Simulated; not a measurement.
Process, species as SMILES: CCCC[C-]=O -> C[CH-]C(=O)CC
Each molecule is optimised on its own at B3LYP-D3(BJ)/def2-TZVP, one conformer each, not searched for the lowest.

Wanted: isomerisation energy (electronic energy difference), in kcal/mol. Cores are frozen in the correlated levels unless marked. No spin-orbit coupling. Non-relativistic. Anions need diffuse functions: aug- sets have them; def2-D sets add few; the other sets have none. CBS(X,Y): correlation extrapolated as X^-3; Hartree-Fock from the larger set. The bracket is a focal-point correction in the basis named.

| level | program | isomerisation energy (kcal/mol) |
|---|---|---|
| HSE06-D4/def2-TZVPD | unnamed code + dftd4 | -37.5 |
| HSE06/def2-TZVPD | unnamed code | -37.2 |

Estimate the value at RI-MP2/CBS(aug-cc-pVTZ,aug-cc-pVQZ)+[CCSD(T)-MP2]/aug-cc-pVTZ as computed with an electronic-structure code.

-33.7 kcal/mol, so HSE06/def2-TZVPD differs from it by -3.5 kcal/mol.
